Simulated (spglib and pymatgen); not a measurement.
# YbAgGe structure problem

```yaml
crystal:
  lattice:
    - [7.08662, 0.00000, 0.00000]
    - [-3.54331, 6.13719, 0.00000]
    - [0.00000, 0.00000, 4.41291]
  atoms:
    - { symbol: Yb, position: [0.00000, 0.57380, 0.00000] }
    - { symbol: Yb, position: [0.57380, 0.00000, 0.00000] }
    - { symbol: Yb, position: [0.42620, 0.42620, 0.00000] }
    - { symbol: Ag, position: [0.24346, 0.00000, 0.50000] }
    - { symbol: Ag, position: [0.75654, 0.75654, 0.50000] }
    - { symbol: Ag, position: [0.00000, 0.24346, 0.50000] }
    - { symbol: Ge, position: [0.00000, 0.00000, 0.00000] }
    - { symbol: Ge, position: [0.66667, 0.33333, 0.50000] }
    - { symbol: Ge, position: [0.33333, 0.66667, 0.50000] }
```

Q: Give the reciprocal lattice vectors (with 2π) and the volume of the Brillouin zone.

A: rows in 1/Å:
```
0.8866  0.5119  0.0000
0.0000  1.0238  0.0000
0.0000  0.0000  1.4238
```

Zone volume 1.292 Å⁻³.

Q: How many irreducible k-points remain of a Γ-centred 6×6×8 mesh, with time reversal?

A: 35 of 288.

Structure: Materials Project mp-9776, relaxed with DFT. Worked out with spglib and pymatgen to 0.01 Å.
